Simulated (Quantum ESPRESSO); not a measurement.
# Habitual settings against a tight run: LiMg6Al (P1, 8 atoms in the cell)

Self-consistent single point.

```yaml
crystal:
  lattice:
    - [5.01385, 0.00000, 0.00000]
    - [0.00000, 3.13356, 5.47473]
    - [0.00000, -3.13356, 5.47473]
  atoms:
    - { symbol: Li, position: [0.50482, 0.66513, 0.68047] }
    - { symbol: Mg, position: [0.47732, 0.65885, 0.18545] }
    - { symbol: Mg, position: [0.50866, 0.18475, 0.64882] }
    - { symbol: Mg, position: [0.00173, 0.83845, 0.33171] }
    - { symbol: Mg, position: [0.00331, 0.32243, 0.84164] }
    - { symbol: Mg, position: [0.98392, 0.33473, 0.32047] }
    - { symbol: Mg, position: [0.01460, 0.84623, 0.82208] }
    - { symbol: Al, position: [0.50563, 0.14944, 0.16936] }
```

Computed with PBEsol, SSSP 1.1.2 efficiency (PBE) pseudopotentials (plane waves; Quantum ESPRESSO).

Base settings: ecutwfc = 40 Ry; ecutrho = 320 Ry; occupations = smearing; smearing = mp; degauss = 0.019992 Ry; input_dft = pbesol; K_POINTS = automatic 4 3 3 0 0 0; conv_thr = 1e-09 Ry.

Tight run (finer mesh or higher cutoff; not a proven limit): ecutwfc: 40 Ry → 56 Ry; ecutrho: 320 Ry → 448 Ry; conv_thr: 1e-09 Ry → 7.3e-11 Ry; K_POINTS: automatic 4 3 3 0 0 0 → automatic 6 5 5 0 0 0. It gave Fermi level (on the code's own zero) 3.78 eV; pressure -0.53 GPa; largest force (vector length) 0.546 eV/Å.

Quick runs, as changes from the base:
- A: the base itself
- B: ecutwfc: 40 Ry → 20 Ry; ecutrho: 320 Ry → 160 Ry; K_POINTS: automatic 4 3 3 0 0 0 → automatic 4 4 4 0 0 0
- C: ecutwfc: 40 Ry → 28 Ry; ecutrho: 320 Ry → 140 Ry; input_dft: pbesol → default; pseudopotentials: {Li: li_pbe_v1.4.uspp.F.UPF, Mg: Mg.pbe-n-kjpaw_psl.0.3.0.UPF, Al: Al.pbe-n-kjpaw_psl.1.0.0.UPF} → {Li: li_lda_v1.4.uspp.F.UPF, Mg: mg_lda_v1.4.uspp.F.UPF, Al: al_lda_v1.uspp.F.UPF}; K_POINTS: automatic 4 3 3 0 0 0 → automatic 4 4 4 0 0 0 [LDA (PZ)]
- D: ecutrho: 320 Ry → 200 Ry; smearing: mp → fd; input_dft: pbesol → default; pseudopotentials: {Li: li_pbe_v1.4.uspp.F.UPF, Mg: Mg.pbe-n-kjpaw_psl.0.3.0.UPF, Al: Al.pbe-n-kjpaw_psl.1.0.0.UPF} → {Li: li_lda_v1.4.uspp.F.UPF, Mg: mg_lda_v1.4.uspp.F.UPF, Al: al_lda_v1.uspp.F.UPF}; K_POINTS: automatic 4 3 3 0 0 0 → automatic 4 4 4 0 0 0 [LDA (PZ)]
- E: ecutwfc: 40 Ry → 24 Ry; ecutrho: 320 Ry → 192 Ry; smearing: mp → gauss; degauss: 0.019992 Ry → 0.0147 Ry; K_POINTS: automatic 4 3 3 0 0 0 → automatic 1 1 1 1 1 1
- F: ecutwfc: 40 Ry → 32 Ry; ecutrho: 320 Ry → 256 Ry; degauss: 0.019992 Ry → 0.036749 Ry; K_POINTS: automatic 4 3 3 0 0 0 → automatic 2 2 2 0 0 0

Energies are extrapolated to zero smearing width, which holds to low order in the width alone (under cold and Methfessel-Paxton smearing the free energy itself is taken).

Dashes: energy of C, D, another energy zero; time of E, under 30 s.

† marks runs with another functional, U, potentials or spin treatment: their distance from the tight run is not a convergence error alone.

The count of work is k-points × plane waves × bands × iterations; it is no time. Core times come from one kind of shared machine and are given to one figure; runs under 30 s give none.

The starting cell comes from a database of computed structures (which also holds hypothetical and non-ambient phases and stackings), without a prior relaxation at this level. Its atoms were displaced at random from the sites of space group no. 38. Without a gap this mesh is coarse (it stands for a supercell whose shortest vector is 19 Å).

| run | energy less tight (meV/atom) | pressure less tight (GPa) | largest miss in a force vector (eV/Å) | count of work / tight | core time / tight (rough) |
|---|---|---|---|---|---|
| A | 30.9 | 0.03 | 0.054 | 0.21 | 0.2 |
| B | 69.3 | -2.82 | 0.124 | 0.12 | 0.1 |
| C† | – | -15.58 | 0.143 | 0.52 | 0.3 |
| D† | – | -1.18 | 0.108 | 0.88 | 0.4 |
| E | -679.1 | -4.28 | 0.732 | 0.0037 | – |
| F | -19.1 | 0.17 | 0.290 | 0.050 | 0.1 |

Among the runs at the tight run's level, the energy misses run from 19.1 to 679.1 meV/atom.
